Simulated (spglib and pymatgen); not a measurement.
This cell was written in a non-standard basis with a shifted origin.

```
CELL_PARAMETERS angstrom
     -9.30676     8.74183     5.63140
     -3.71221     7.96879     0.39514
      1.00068    -6.80550    -3.46394
ATOMIC_POSITIONS crystal
  Au 0.16512 0.18173 0.66239
  Au 0.81866 0.02819 0.47779
  Au 0.48052 0.36633 0.81593
  Ce 0.74109 0.60576 0.65214
  Ce 0.57081 0.77604 0.06808
  Ce 0.15487 0.19198 0.23836
  In 0.90685 0.94000 0.90412
  Mg 0.39748 0.44937 0.15121
  Mg 0.15394 0.69291 0.39475
```

Reduce this cell to its standard setting and name the space group.

Orthorhombic, point group mm2, Pearson symbol oS18; the primitive cell holds 9 atoms. Sites, in one of the equivalent choices of origin:

Space group Amm2 (No. 38); a = 4.257 Å, b = 13.290 Å, c = 7.787 Å, α = β = γ = 90.00°

```json
[
 {"atom": "Ce", "site": "2a", "symmetry": "mm2", "x": "0.0000", "y": "0.0000", "z": "0.5836"},
 {"atom": "Ce", "site": "4d", "symmetry": "m..", "x": "0.0000", "y": "0.2069", "z": "0.2064"},
 {"atom": "Mg", "site": "4e", "symmetry": "m..", "x": "0.5000", "y": "0.3782", "z": "0.3786"},
 {"atom": "In", "site": "2b", "symmetry": "mm2", "x": "0.5000", "y": "0.5000", "z": "0.7475"},
 {"atom": "Au", "site": "4e", "symmetry": "m..", "x": "0.5000", "y": "0.3309", "z": "0.0048"},
 {"atom": "Au", "site": "2a", "symmetry": "mm2", "x": "0.0000", "y": "0.0000", "z": "0.9892"}
]
```

The structure is the DFT-relaxed one (GGA, GGA+U or r2SCAN) of Materials Project entry mp-1227195. By spglib and pymatgen, symprec 0.01 Å.
